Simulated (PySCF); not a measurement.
Gas-phase reaction: N2H2 + 3 Si2H5 + H = 2 trisilylamine

Method: PySCF energies plus ideal-gas RRHO corrections (1 bar). † marks an energy on the PBE0/def2-TZVP geometry and frequencies; other levels use their own. CCSD(T) freezes the core. 6-31G* has spherical d functions here. Open shells (unrestricted): Si2H5 (multiplicity 2), H (multiplicity 2); the rest are closed-shell singlets. B3LYP is the form with VWN-RPA correlation. Si2H5: computed as isolated molecules; such fragments, hydroxides, amides, oligomers or adducts are transient or little studied in the gas. CCSD(T) isn't extrapolated to the basis-set limit. The harmonic model lacks anharmonicity and excited electronic states, which grow with temperature; levels with a mode under 35 cm⁻¹ are left out. Internal rotation in Si2H5, trisilylamine is treated as a harmonic vibration of one conformer, which makes the entropy rough.

ΔH° and ΔS° at 298 K: B3LYP/6-31G* -1124 kJ, -471 J/K; CCSD(T)/def2-SVP† -1157 kJ, -476 J/K; HF/6-31G* -1056 kJ, -487 J/K.

Q: With the heat capacities included, give log10 K (1 bar) at 800, 1000, 1400, 1600, 2000 K from B3LYP/6-31G*, CCSD(T)/def2-SVP†, HF/6-31G*.

A: 
| T (K) | B3LYP/6-31G* | CCSD(T)/def2-SVP† | HF/6-31G* |
|---|---|---|---|
| 800 | 48.6 | 50.5 | 43.3 |
| 1000 | 34.0 | 35.5 | 29.5 |
| 1400 | 17.4 | 18.4 | 13.9 |
| 1600 | 12.3 | 13.1 | 9.1 |
| 2000 | 5.2 | 5.8 | 2.4 |
